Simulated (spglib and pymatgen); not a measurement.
Space group I-4 (No. 82); a = 8.863 Å, b = 8.863 Å, c = 4.324 Å, α = 90.00°, β = 90.00°, γ = 90.00°

| atom | site | symmetry | x | y | z |
|---|---|---|---|---|---|
| Ni | 8g | 1 | 0.3657 | 0.0326 | 0.0237 |
| Ni | 8g | 1 | 0.1674 | 0.2208 | 0.2455 |
| Ni | 8g | 1 | 0.0771 | 0.1121 | 0.7586 |
| P | 8g | 1 | 0.2149 | 0.4511 | 0.0190 |

The cell is strained by -2 % along [111]; perpendicular directions and fractional coordinates are kept.

Problem. Give the symmetry of the changed crystal and its independent sites.

Solution. Triclinic, point group 1 (order 1, from 4), Pearson symbol aP16. Sites in one of the equivalent settings:

Space group P1 (No. 1); a = 4.315 Å, b = 6.497 Å, c = 6.628 Å, α = 84.02°, β = 71.00°, γ = 71.32°

```csv
atom,site,symmetry,x,y,z
Ni,1a,1,0.0563,0.6017,0.3331
Ni,1a,1,0.6106,0.3331,0.3983
Ni,1a,1,0.9910,0.3983,0.6669
Ni,1a,1,0.3420,0.6669,0.6017
Ni,1a,1,0.4663,0.6118,0.9466
Ni,1a,1,0.5870,0.9466,0.3882
Ni,1a,1,0.0248,0.3882,0.0534
Ni,1a,1,0.9219,0.0534,0.6118
Ni,1a,1,0.8707,0.8108,0.9650
Ni,1a,1,0.1643,0.9650,0.1892
Ni,1a,1,0.6464,0.1892,0.0350
Ni,1a,1,0.3185,0.0350,0.8108
P,1a,1,0.5680,0.6660,0.2362
P,1a,1,0.1959,0.2362,0.3340
P,1a,1,0.4701,0.3340,0.7638
P,1a,1,0.7661,0.7638,0.6660
```

Coordinates from mp-2296 of the Materials Project (computed, not measured). Worked out with spglib and pymatgen to 0.01 Å.
